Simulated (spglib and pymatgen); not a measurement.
Space group P4mm (No. 99); a = b = 3.9474 Å, c = 7.8488 Å, α = β = γ = 90.00°

```tsv
atom	site	symmetry	x	y	z
Bi	1b	4mm	0.5000	0.5000	0.8425
Bi	1a	4mm	0.0000	0.0000	0.1670
Br	1a	4mm	0.0000	0.0000	0.6422
Cl	1b	4mm	0.5000	0.5000	0.3396
O	2c	2mm.	0.0000	0.5000	0.0043
```

The cell is strained by +3 % along [111]; perpendicular directions and fractional coordinates are kept.

Which space group has the crystal after this change?

Monoclinic, point group m (order 2, from 8), Pearson symbol mS12. Sites in one of the equivalent settings:

Space group Cm (No. 8); a = 5.6393 Å, b = 5.5825 Å, c = 8.0059 Å, α = γ = 90.00°, β = 91.60°

```json
[
 {"atom": "Bi", "site": "2a", "symmetry": "m", "x": "0.0000", "y": "0.5000", "z": "0.1575"},
 {"atom": "Bi", "site": "2a", "symmetry": "m", "x": "0.0000", "y": "0.0000", "z": "0.8330"},
 {"atom": "Br", "site": "2a", "symmetry": "m", "x": "0.0000", "y": "0.0000", "z": "0.3578"},
 {"atom": "Cl", "site": "2a", "symmetry": "m", "x": "0.0000", "y": "0.5000", "z": "0.6604"},
 {"atom": "O", "site": "4b", "symmetry": "1", "x": "0.2500", "y": "0.2500", "z": "0.9957"}
]
```

Structure: Materials Project mp-1227332, relaxed with DFT. Worked out with spglib and pymatgen to 0.01 Å.
